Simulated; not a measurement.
# (NaBr)3(SrS)1 [001] superlattice, started as rocksalt type: from the cell to its phonons, part 3 of 3

Wanted: phonon frequencies of (NaBr)3(SrS)1 [001] superlattice, started as rocksalt type and what follows from them.

DFT PBE, scalar-relativistic, plane waves, PAW.

So far. Step 3 (Tight relaxation): The largest force component left is 0.12 meV/Å and the pressure is 0.000 GPa, within the tolerances set. The cell now holds 27.58 Å³/atom. The relaxed cell has a = 4.252, c = 12.204 Å (conventional setting).

The structure was built from a prototype and need not be the compound's stable phase.

**4. Zone-centre response (continued)**

Optical modes at the zone centre, without and with the macroscopic field of the longitudinal modes; each column is sorted by frequency, so a row need not hold one and the same mode. Modes with and without the field, by row:

| rank among optical modes | no field (cm⁻¹) | q along (1, 0, 0) (cm⁻¹) | q along (0, 0, 1) (cm⁻¹) |
| --- | --- | --- | --- |
| 1 | 42.1 | 42.1 | 42.1 |
| 2 | 42.1 | 42.2 | 42.1 |
| 3 | 46.4 | 46.4 | 46.4 |
| 4 | 46.4 | 46.4 | 46.4 |
| 5 | 61 | 61 | 61 |
| 6 | 61 | 62.3 | 61 |
| 7 | 69.7 | 69.7 | 76.8 |
| 8 | 99.2 | 99.2 | 99.2 |
| 9 | 107.5 | 107.5 | 115.2 |
| 10 | 125.9 | 125.9 | 125.9 |
| 11 | 125.9 | 129.7 | 125.9 |
| 12 | 132.3 | 132.3 | 133 |
| 13 | 133.7 | 133.7 | 133.7 |
| 14 | 133.7 | 133.7 | 133.7 |
| 15 | 133.9 | 133.9 | 133.9 |
| 16 | 133.9 | 142 | 133.9 |
| 17 | 142 | 148.4 | 154 |
| 18 | 154 | 154 | 177.4 |
| 19 | 182.1 | 182.1 | 182.1 |
| 20 | 182.1 | 190.6 | 182.1 |
| 21 | 190.6 | 246.1 | 218.1 |

Born charge (rows field, columns displacement) (e), principal values of the symmetric part by kind of site:

| atom | atoms with these values | low | middle | high | mean |
| --- | --- | --- | --- | --- | --- |
| Br1 | 2 | -1.35 | -1.09 | -1.09 | -1.18 |
| Br2 | 1 | -1.28 | -1.17 | -1.17 | -1.20 |
| Na4 | 2 | 1.12 | 1.12 | 1.16 | 1.13 |
| Na5 | 1 | 1.14 | 1.14 | 1.26 | 1.18 |
| S7 | 1 | -2.55 | -2.55 | -1.49 | -2.20 |
| Sr8 | 1 | 1.88 | 2.52 | 2.52 | 2.30 |

In full for S7:

```
-2.55  0.00  0.00
 0.00 -2.55  0.00
 0.00  0.00 -1.49
```

High-frequency dielectric tensor:

```
3.33 0.00 0.00
0.00 3.33 0.00
0.00 0.00 3.16
```

Static dielectric tensor (ions relaxed, fixed cell):

```
8.28 0.00 0.00
0.00 8.28 0.00
0.00 0.00 9.14
```

Transverse modes. Lines of the infrared spectrum (strongest = 100):

| position (cm⁻¹) | lines merged | relative intensity |
| --- | --- | --- |
| 42 | 1 | 0.1 |
| 46 | 1 | 0.0 |
| 61 | 1 | 2.1 |
| 70 | 1 | 8.0 |
| 99 | 1 | 0.0 |
| 108 | 1 | 13 |
| 126 | 1 | 38 |
| 132 | 1 | 2.7 |
| 134 | 2 | 33 |
| 142 | 1 | 33 |
| 154 | 1 | 0.0 |
| 182 | 1 | 100 |
| 191 | 1 | 7.6 |

Activity x (w_L - w)^4 (n + 1)/w, 532 nm, 300 K; modes without the macroscopic field alone. Raman lines, with heights relative to the strongest:

| position (cm⁻¹) | lines merged | relative intensity |
| --- | --- | --- |
| 42 | 1 | 0.0 |
| 46 | 1 | 73 |
| 61 | 1 | 0.0 |
| 70 | 1 | 0.0 |
| 99 | 1 | 100 |
| 108 | 1 | 0.0 |
| 126 | 1 | 0.0 |
| 132 | 1 | 0.0 |
| 134 | 2 | 5.6 |
| 142 | 1 | 0.0 |
| 154 | 1 | 37 |
| 182 | 1 | 0.0 |
| 191 | 1 | 0.0 |

Before it was imposed, the acoustic sum rule was missed by 0.0011 eV/Å² and the charge sum rule by 0.027 e. Small misses are needed for a sound result but don't prove that mesh and cutoff are converged. The lowest optical mode is real, 42.1 cm⁻¹.

**5. Isotope substitution, element Br, natural mass 79.904 amu**

An isotope changes the mass and not the force constants, so no new electronic calculation is needed; the shifts show which modes move this element.

The same force constants with the mass of Br changed from 79.904 to 80.916 u (phonopy, no LO-TO term). Both lists are sorted by frequency; levels can cross, so a row need not hold one and the same mode. Modes under 3 cm⁻¹ are left out. Isotope shifts, by row:

| q | rank | natural mass (cm⁻¹) | changed mass (cm⁻¹) |
| --- | --- | --- | --- |
| 0 0 0 | 4 | 42.1 | 41.96 |
| 0 0 0 | 5 | 42.1 | 41.96 |
| 0 0 0 | 6 | 46.38 | 46.14 |
| 0 0 0 | 7 | 46.38 | 46.14 |
| 0 0 0 | 8 | 61.05 | 60.87 |
| 0 0 0 | 9 | 61.05 | 60.87 |
| 0 0 0 | 10 | 69.68 | 69.35 |
| 0 0 0 | 11 | 99.23 | 98.77 |
| 0 0 0 | 12 | 107.5 | 107.3 |
| 0 0 0 | 13 | 125.9 | 125.8 |
| 0 0 0 | 14 | 125.9 | 125.8 |
| 0 0 0 | 15 | 132.3 | 132.1 |
| 0 0 0 | 16 | 133.7 | 133.6 |
| 0 0 0 | 17 | 133.7 | 133.6 |
| 0 0 0 | 18 | 133.9 | 133.8 |
| 0 0 0 | 19 | 133.9 | 133.8 |
| 0 0 0 | 20 | 142 | 141.8 |
| 0 0 0 | 21 | 154 | 153.8 |
| 0 0 0 | 22 | 182.1 | 182.1 |
| 0 0 0 | 23 | 182.1 | 182.1 |
| 0 0 0 | 24 | 190.6 | 190.5 |

A mode of this element alone would shift by -0.63 %. The highest zone-centre frequency without the field goes from 190.6 to 190.5 cm⁻¹ (-0.0 %). The product of the frequency ratios over all optical modes at Γ is 0.956; the product rule, (m/m′)^(3k/2) (M′/M)^(3/2) with k = 3 such atoms and M the mass of the cell, gives 0.955.

**6. Isotope substitution, element S, natural mass 32.06 amu**

The same for S, from 32.06 to 33.97 u.

A mode of this element alone would shift by -2.85 %. The highest zone-centre frequency without the field goes from 190.6 to 187.2 cm⁻¹ (-1.8 %). The product of the frequency ratios over all optical modes at Γ is 0.924; the product rule, (m/m′)^(3k/2) (M′/M)^(3/2) with k = 1 such atoms and M the mass of the cell, gives 0.923.

**7. Another isotope, element Sr, natural mass 87.62 amu**

The same for Sr, from 87.62 to 85.91 u.

The same force constants with the mass of Sr changed from 87.620 to 85.909 u (phonopy, no LO-TO term). Both lists are sorted by frequency; levels can cross, so a row need not hold one and the same mode. Modes under 3 cm⁻¹ are left out. Isotope shifts, by row:

| q | rank | natural mass (cm⁻¹) | changed mass (cm⁻¹) |
| --- | --- | --- | --- |
| 0 0 0 | 4 | 42.1 | 42.19 |
| 0 0 0 | 5 | 42.1 | 42.19 |
| 0 0 0 | 6 | 46.38 | 46.38 |
| 0 0 0 | 7 | 46.38 | 46.38 |
| 0 0 0 | 8 | 61.05 | 61.27 |
| 0 0 0 | 9 | 61.05 | 61.27 |
| 0 0 0 | 10 | 69.68 | 69.8 |
| 0 0 0 | 11 | 99.23 | 99.23 |
| 0 0 0 | 12 | 107.5 | 107.5 |
| 0 0 0 | 13 | 125.9 | 125.9 |
| 0 0 0 | 14 | 125.9 | 125.9 |
| 0 0 0 | 15 | 132.3 | 132.8 |
| 0 0 0 | 16 | 133.7 | 133.7 |
| 0 0 0 | 17 | 133.7 | 133.7 |
| 0 0 0 | 18 | 133.9 | 133.9 |
| 0 0 0 | 19 | 133.9 | 133.9 |
| 0 0 0 | 20 | 142 | 142.1 |
| 0 0 0 | 21 | 154 | 154 |
| 0 0 0 | 22 | 182.1 | 182.5 |
| 0 0 0 | 23 | 182.1 | 182.5 |
| 0 0 0 | 24 | 190.6 | 190.8 |

A mode of this element alone would shift by +0.99 %. The highest zone-centre frequency without the field goes from 190.6 to 190.8 cm⁻¹ (+0.1 %). The product of the frequency ratios over all optical modes at Γ is 1.024; the product rule, (m/m′)^(3k/2) (M′/M)^(3/2) with k = 1 such atoms and M the mass of the cell, gives 1.024.

**8. Outcome**

| Property | Result |
| --- | --- |
| space group after relaxation (within 0.01 Å) | P4/mmm |
| volume per atom | 27.6 Å³ |
| gap on the k-mesh | 2.78 eV |
| highest optical mode at the zone centre (no LO-TO term) | 191 cm⁻¹ |
| top of the zone-centre spectrum with the field | 246 cm⁻¹ |
| lowest optical zone-centre mode | 42.1 cm⁻¹ |
| mean high-frequency dielectric constant | 3.28 |
| mean static dielectric constant | 8.56 |
| largest Born charge (third of the trace) | 2.30 e |
| imaginary modes at Γ (the only wavevector solved) | none |

What this shows: The structure is stable against zone-centre distortions, since no mode there is imaginary; other wavevectors were not solved, so zone-boundary instabilities are untested. Without the field, the optical modes at Γ span 42 to 191 cm⁻¹. No dispersion was computed. With the macroscopic field of the longitudinal modes the top of the zone-centre spectrum lies at 246 cm⁻¹, against 191 cm⁻¹ without it. Lattice motion raises the mean dielectric constant from 3.277 to 8.564. The strongest infrared line is at 182 cm⁻¹. Averaged over orientations, the strongest Raman line at 532 nm and 300 K is at 99 cm⁻¹. The starting cell was built on a prototype and not taken from a measurement, so the phase need not exist. These are harmonic frequencies at zero temperature: anharmonic shifts, linewidths and thermal expansion are left out.

Wall times in the study that this comes from, which may hold more runs than are used here (PBE, Na3SrSBr3, 8 atoms, cutoff 420 eV), all on 4 threads of Arm Neoverse V1, shared host:

| run | k-mesh | wall time |
| --- | --- | --- |
| SCF | 4×4×2 | 1.6 s |
| cell relaxation | 6×6×2 | 21 s |
| cell relaxation | 8×8×2 | 16 s |
| DFPT phonons and Raman tensors | 8×8×2 | 6.2 min |

[Logs are printed without paths, hosts, clocks, repeated set-up lines and the standing remarks that a program may print on its own settings, such as how far it seeks lower states.]

[Hosts, paths, dates, database ids (printed as entryN), source tags and the programs' standing remarks are cut or masked in the printed files.]
